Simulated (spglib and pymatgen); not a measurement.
# Ho4SiGe3 structure problem

An unreduced description of a crystal follows.

```yaml
crystal:
  lattice:
    - [-3.63612, 1.57717, -1.49937]
    - [3.20238, -2.01917, -9.89003]
    - [-2.05154, -3.98260, -11.19038]
  atoms:
    - { symbol: Ge, position: [0.41370, 0.96543, 0.38502] }
    - { symbol: Ge, position: [0.91370, 0.63613, 0.88502] }
    - { symbol: Ge, position: [0.91370, 0.46943, 0.38502] }
    - { symbol: Ho, position: [0.91370, 0.91263, 0.88502] }
    - { symbol: Ho, position: [0.91370, 0.18973, 0.38502] }
    - { symbol: Ho, position: [0.41370, 0.40943, 0.88502] }
    - { symbol: Ho, position: [0.41370, 0.68893, 0.38502] }
    - { symbol: Si, position: [0.41370, 0.13183, 0.88502] }
```

**Question.** Find the space group, the conventional cell and the occupied Wyckoff positions.

**Answer.** Orthorhombic, point group mm2, Pearson symbol oP8; the primitive cell holds 8 atoms. Sites, in one of the equivalent choices of origin:

Space group Pmm2 (No. 25); a = 3.898 Å, b = 4.238 Å, c = 10.590 Å, α = 90.00°, β = 90.00°, γ = 90.00°

```
atom  site  symmetry       x       y       z
----  ----  --------  ------  ------  ------
Ho      1a       mm2  0.0000  0.0000  0.1410
Ho      1b       mm2  0.0000  0.5000  0.6378
Ho      1d       mm2  0.5000  0.5000  0.3615
Ho      1c       mm2  0.5000  0.0000  0.8607
Si      1a       mm2  0.0000  0.0000  0.4186
Ge      1b       mm2  0.0000  0.5000  0.9143
Ge      1d       mm2  0.5000  0.5000  0.0850
Ge      1c       mm2  0.5000  0.0000  0.5810
```

Structure: Materials Project mp-1223846, relaxed with DFT. Analysis: spglib and pymatgen, 0.01 Å.
